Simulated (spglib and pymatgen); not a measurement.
## PrSiPt: one structure

A powder of PrSiPt is tetragonal.

Simulated powder pattern, Cu Kα1, λ = 1.54056 Å (kinematic, ideal powder, no thermal factors, no anomalous dispersion; the 18 strongest lines at most, above 1 %, up to 2θ = 90°):

| 2θ (°) | I/Imax (%) |
|---|---|
| 21.84 | 16 |
| 24.57 | 10 |
| 28.00 | 45 |
| 32.31 | 100 |
| 37.59 | 50 |
| 42.64 | 38 |
| 48.96 | 21 |
| 49.83 | 6.5 |
| 51.78 | 17 |
| 58.13 | 28 |
| 61.88 | 13 |
| 66.91 | 17 |
| 68.08 | 4.7 |
| 71.55 | 21 |
| 72.44 | 12 |
| 74.71 | 6.8 |
| 82.66 | 4.9 |
| 84.84 | 4.3 |

Task: Assign Miller indices and find the cell.

Result: Centring I, a = b = 4.237 Å, c = 14.479 Å, α = β = γ = 90.00°. Lines: 21.84° (101), 24.57° (004), 28.00° (103), 32.31° (112), 37.59° (105), 42.64° (200), 48.96° (107), 49.83° (204), 51.78° (213), 58.13° (215), 61.88° (220), 66.91° (217), 68.08° (208), 71.55° (312), 72.44° (1 1 10), 74.71° (305), 82.66° (307), 84.84° (323). The structure behind the pattern has space group I4₁md (No. 109); the lines alone need not fix it.

Structure: Materials Project mp-1080386, relaxed with DFT. (spglib and pymatgen; tolerance 0.01 Å.)
